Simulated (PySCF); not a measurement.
Gas-phase reaction: 2 B(CH₃)₃ = 2 BH₃ + 3 C₂H₄

Method: PySCF energies plus ideal-gas RRHO corrections (1 bar). † marks an energy on the PBE0/def2-TZVP geometry and frequencies; other levels use their own. MP2 and CCSD(T) freeze the core. 6-31G* has spherical d functions here. All species are closed-shell singlets. MP2 isn't extrapolated to the basis-set limit. CCSD(T) isn't extrapolated to the basis-set limit.

```tsv
level	ΔH°(298 K), kJ
BLYP/def2-TZVP†	(withheld)
CCSD(T)/def2-SVP†	582
HF/6-31G*	(withheld)
MP2/def2-SVP†	(withheld)
PBE/def2-SVP	660
PBE0/def2-TZVP	645
r2SCAN/def2-TZVP†	642
LDA/def2-TZVP†	767
ωB97M-V/def2-TZVP†	(withheld)
```

Task: Fill in the missing entries.

Result: 
- BLYP/def2-TZVP†, ΔH°(298 K), kJ: 507
- HF/6-31G*, ΔH°(298 K), kJ: 513
- MP2/def2-SVP†, ΔH°(298 K), kJ: 627
- ωB97M-V/def2-TZVP†, ΔH°(298 K), kJ: 614
